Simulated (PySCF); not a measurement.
Gas-phase reaction: SnI2 + O = SnO + I2

Method: PySCF energies plus ideal-gas RRHO corrections (1 bar). † marks an energy on the PBE0/def2-TZVP geometry and frequencies. Open shells (unrestricted): O (multiplicity 3); the rest are closed-shell singlets. Spin-orbit splitting is ignored; it lowers the true energy and changes the entropy of O. B3LYP is the form with VWN-RPA correlation. I, Sn: scalar-relativistic def2 core potential, no spin-orbit coupling.

M06-2X/def2-TZVP† gives ΔH°(298 K) = -110 kJ.

Question: What do LDA/def2-TZVP†, B3LYP/def2-TZVP†, ωB97X-V/def2-TZVP† give?

Answer: LDA/def2-TZVP†: -245 kJ; B3LYP/def2-TZVP†: -143 kJ; ωB97X-V/def2-TZVP†: -133 kJ. For scale, ΔH°(298 K) is -110 kJ at this level, -133 kJ at ωB97M-V/def2-TZVP†, and runs from -411 to 143 kJ over the 18 levels computed.
